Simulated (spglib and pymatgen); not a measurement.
This cell was written in a non-standard basis with a shifted origin.

```xyz
9
Lattice="10.0073 -5.7777 0.0000 6.6715 0.0000 0.0000 10.0073 -5.7777 3.6631" Properties=species:S:1:pos:R:3 pbc="T T T"
Fe    14.9585    -7.1508     3.2884
Fe    19.1150    -8.6029     3.2884
Fe    12.4435    -5.6988     3.2884
Ge    13.2818    -7.1508     1.4569
Ge     9.9460    -5.2249     3.2884
Ge    16.6175    -9.0767     3.2884
Hf    17.2150    -7.1508     1.4569
Hf    14.6510    -4.7794     1.4569
Hf    11.3152    -3.7446     1.4569
```

Problem. Reduce this cell to its standard setting and name the space group.

Solution. Hexagonal, point group -6m2, Pearson symbol hP9; the primitive cell holds 9 atoms. Sites, in one of the equivalent choices of origin:

Space group P-62m (No. 189); a = b = 6.671 Å, c = 3.663 Å, α = β = 90.00°, γ = 120.00°

```json
[
 {"atom": "Hf", "site": "3g", "symmetry": "m2m", "x": "0.4104", "y": "0.4104", "z": "0.5000"},
 {"atom": "Fe", "site": "3f", "symmetry": "m2m", "x": "0.0000", "y": "0.2513", "z": "0.0000"},
 {"atom": "Ge", "site": "1b", "symmetry": "-62m", "x": "0.0000", "y": "0.0000", "z": "0.5000"},
 {"atom": "Ge", "site": "2c", "symmetry": "-6..", "x": "0.3333", "y": "0.6667", "z": "0.0000"}
]
```

The structure is the DFT-relaxed one (GGA, GGA+U or r2SCAN) of Materials Project entry mp-22191. (spglib and pymatgen; tolerance 0.01 Å.)
